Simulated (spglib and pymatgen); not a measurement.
## Sr$_{2}$V(PO$_{4}$)$_{3}$ structure problem

An unreduced description of a crystal follows.

```
Sr2V(PO4)3
1.0
   -4.65266    -2.15800   -11.18955
   -0.50302    -5.22813     7.98761
    2.86697    11.04627    10.21787
O P Sr V
24 6 4 2
Direct
  0.07722   0.33128   0.89676
  0.85662   0.25008   0.04256
  0.12472   0.85488   0.87196
  0.45792   0.65908   0.50456
  0.63392   0.32828   0.05996
  0.42612   0.29108   0.07856
  0.04302   0.33128   0.39676
  0.70632   0.37088   0.85076
  0.02132   0.89748   0.16276
  0.36152   0.37088   0.35076
  0.40492   0.93468   0.64416
  0.37312   0.56668   0.21816
  0.35702   0.97568   0.18016
  0.01752   0.29108   0.57856
  0.62532   0.56668   0.71816
  0.19712   0.89748   0.66276
  0.78802   0.89448   0.32596
  0.46952   0.85488   0.37196
  0.75382   0.89448   0.82596
  0.20572   0.65908   0.00456
  0.97442   0.97568   0.68016
  0.47402   0.25008   0.54256
  0.81352   0.93468   0.14416
  0.80972   0.32828   0.55996
  0.31362   0.13388   0.94066
  0.46182   0.61288   0.61136
  0.69702   0.13388   0.44066
  0.13402   0.09188   0.28206
  0.36922   0.61288   0.11136
  0.51742   0.09188   0.78206
  0.36102   0.31448   0.75046
  0.44982   0.31448   0.25046
  0.47002   0.91128   0.97226
  0.38122   0.91128   0.47226
  0.41552   0.61288   0.36136
  0.91552   0.61288   0.86136
```

### Question
Find the space group, the conventional cell and the occupied Wyckoff positions.

### Answer
Monoclinic, point group 2/m, Pearson symbol mS72; the primitive cell holds 36 atoms. Sites, in one of the equivalent choices of origin:

Space group C2/c (No. 15); a = 10.951 Å, b = 12.309 Å, c = 9.118 Å, α = 90.00°, β = 126.65°, γ = 90.00°

```tsv
atom	site	symmetry	x	y	z
Sr	8f	1	0.3508	0.2944	0.3125
V	4b	-1	0.0000	0.5000	0.0000
P	4e	2	0.0000	0.2963	0.2500
P	8f	1	0.2395	0.0583	0.0583
O	8f	1	0.0231	0.3761	0.4030
O	8f	1	0.1814	0.4413	0.0440
O	8f	1	0.3790	0.0776	0.2686
O	8f	1	0.1408	0.2329	0.3170
O	8f	1	0.3577	0.3379	0.0168
O	8f	1	0.1609	0.0457	0.5390
```

Structure: Materials Project mp-727920, relaxed with DFT. (spglib and pymatgen; tolerance 0.01 Å.)
